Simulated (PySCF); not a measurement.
Gas-phase reaction: 3 SiCl₂ + O₃ = 3 SiOCl₂

Method: PySCF energies plus ideal-gas RRHO corrections (1 bar). † marks an energy on the PBE0/def2-TZVP geometry and frequencies; other levels use their own. 6-31G* has spherical d functions here. All species are closed-shell singlets. SiOCl₂: computed as isolated molecules; such fragments, hydroxides, amides, oligomers or adducts are transient or little studied in the gas. The harmonic model lacks anharmonicity and excited electronic states, which grow with temperature; levels with a mode under 35 cm⁻¹ are left out. Strong static correlation: O₃.

ΔH° and ΔS° at 298 K: BLYP/def2-TZVP† -909 kJ, -178 J/K; HF/6-31G* -1034 kJ, -182 J/K; PBE0/def2-TZVP -988 kJ, -178 J/K.

With the heat capacities included, give log10 K (1 bar) at 500, 600, 1000, 1400, 1800 K from BLYP/def2-TZVP†, HF/6-31G*, PBE0/def2-TZVP.


| T (K) | BLYP/def2-TZVP† | HF/6-31G* | PBE0/def2-TZVP |
|---|---|---|---|
| 500 | 85.6 | 98.6 | 93.9 |
| 600 | 69.9 | 80.6 | 76.8 |
| 1000 | 38.4 | 44.7 | 42.5 |
| 1400 | 25.0 | 29.4 | 27.9 |
| 1800 | 17.6 | 21.0 | 19.9 |
